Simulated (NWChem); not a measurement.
```tsv
	SMILES	formula	geometry optimised at
A	[SiH2](CC)F	C2H7FSi	PBE-D3(BJ)/def2-SVP
B	[F][SnH2][O]C	CH5FOSn	PBE0/def2-SVP
C	S[Se]I	HSeSI	PBE0/def2-SVP
D	[CH3][Sn]([F])([F])[F]	CH3F3Sn	PBE-D3(BJ)/def2-SVP
```

Question: Rank by dipole moment, lowest first, as NWChem gives it at BHandHLYP/def2-SVP; def2 core potentials past Kr. Flexible species stand in one conformer each, which need not be the lowest.

Answer: C (1.34 D), A (1.93 D), B (2.61 D), D (5.00 D)
